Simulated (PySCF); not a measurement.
Gas-phase reaction: 3 ZnF₂ + 2 CF → 3 Zn + 2 CF₄

Energies from PySCF, thermal terms from the rigid-rotor harmonic-oscillator model, ideal gas at 1 bar. † marks an energy on the PBE0/def2-TZVP geometry and frequencies. Open shells (unrestricted): CF (multiplicity 2, electronic degeneracy 4); the rest are closed-shell singlets. Spin-orbit splitting is ignored; it lowers the true energy and changes the entropy of CF. B3LYP is the form with VWN-RPA correlation. Zn: all electrons, no relativistic terms. The harmonic model lacks anharmonicity and excited electronic states, which grow with temperature; levels with a mode under 35 cm⁻¹ are left out.

```tsv
level	ΔE electronic, kJ	ΔH°(298 K), kJ	ΔS°(298 K), J/K	ΔG°(800 K), kJ
B3LYP/def2-TZVP†	-536	-503	-180	-354
M06-2X/def2-TZVP†	-561	-528	-180	-379
PBE/def2-TZVP†	-571	-538	-180	-389
PBE0/def2-QZVP†	-512	-479	-180	-330
r2SCAN/def2-TZVP†	-504	-471	-180	-322
LDA/def2-TZVP†	-738	-704	-180	-555
ωB97M-V/def2-TZVP†	-536	-503	-180	-353
ωB97X-V/def2-TZVP†	-479	-446	-180	-297
```
ΔH° is lowest at LDA/def2-TZVP† and highest at ωB97X-V/def2-TZVP†. No reference value is set beside these.
